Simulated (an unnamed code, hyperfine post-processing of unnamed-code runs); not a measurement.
# Li2MnPO5: isotropic lines and sites in a paramagnetic 7Li spectrum

Calculated values: DFT, r2SCAN, plane-wave PAW, default files (PAW set soft_2), collinear spin, scalar-relativistic (unnamed code), contact and point-dipole shifts scaled to 330 K with Θ = 0 K (a pure Curie law); spin-only moments, above the ordering temperature.

```xyz
18
Lattice="3.9049 -3.8741 0.0000 3.9049 3.8741 0.0000 -3.2040 0.0000 6.3516" Properties=species:S:1:pos:R:3 pbc="T T T"
Mn   -1.6020    0.0000    3.1758
Mn    0.0000    0.0000    0.0000
P     3.1038   -1.0155    1.5879
P     1.5018    1.0155    4.7637
O     3.8003   -1.9384    0.5336
O     4.1877   -0.1386    2.2158
O     3.1038    3.1937    1.5879
O     2.1983    1.9384    3.7094
O     2.0199   -0.1386    0.9600
O     2.5857    0.1386    5.3916
O     2.4074   -1.9384    2.6422
O     1.5018   -3.1937    4.7637
O     0.4179    0.1386    4.1358
O     0.8054    1.9384    5.8180
Li    1.7844    1.7275    1.5617
Li    0.1824   -1.7275    4.7375
Li    4.4233    1.7275    1.6141
Li    2.8213   -1.7275    4.7899
```

7Li MAS at 4.7 T (77.8 MHz), 30 kHz, 330 K; contact and dipolar shift alone, no orbital or quadrupolar part; lines under 1.5 % of the strongest are left out. Lines of the NMR spectrum (strongest = 100):

| position (ppm) | intensity |
| --- | --- |
| -1790.0 | 3.8 |
| -1404.2 | 15 |
| -1018.5 | 45 |
| -632.8 | 100 |
| -247.1 | 81 |
| 138.6 | 61 |
| 524.4 | 28 |
| 910.1 | 42 |
| 1295.8 | 45 |
| 1681.5 | 32 |
| 2067.2 | 16 |
| 2452.9 | 5.5 |
| 2838.7 | 1.6 |

Q: Find the isotropic shifts among the lines and assign them to the Li sites.

Sidebands are spaced by 386 ppm (the spinning rate over the resonance of 77.8 MHz). An isotropic line need not be the tallest: it is the area-weighted centre of its own family of sidebands, and the one that stays put when the rate is changed. Isotropic shifts: 139 ppm for atom 15 and the 3 atoms equivalent to it (3 Mn through links of 81 to 90° (4) and 122° (1)), reduced anisotropy 2129 ppm.

Measured cost of this study's runs, whether or not they are used above (unnamed code, Li2MnPO5, 18 atoms, k-mesh 4×4×3), all on 4 threads of Intel Xeon Platinum 8488C (Sapphire Rapids), shared host:

| run | level | cutoff | runs | wall time |
| --- | --- | --- | --- | --- |
| relaxation of atoms and fields at the nuclei | r2SCAN, spin-polarised | 500 eV | 1 | 72 s |
| SCF and fields at the nuclei | r2SCAN, spin-polarised | 500 eV | 2 | 28 to 32 s each |
| SCF and fields at the nuclei | PBEsol+U, spin-polarised | 420 eV | 1 | 12 s |
| SCF and fields at the nuclei | LDA+U, spin-polarised | 420 eV | 1 | 14 s |
| SCF and fields at the nuclei (altered settings) | r2SCAN, spin-polarised | 500 eV | 1 | 84 s |

[Logs are printed without paths, hosts, clocks, repeated set-up lines and the standing remarks that a program may print on its own settings, such as how far it seeks lower states.]

[Hosts, paths, dates, database ids (printed as entryN), source tags and the programs' standing remarks are cut or masked in the printed files.]
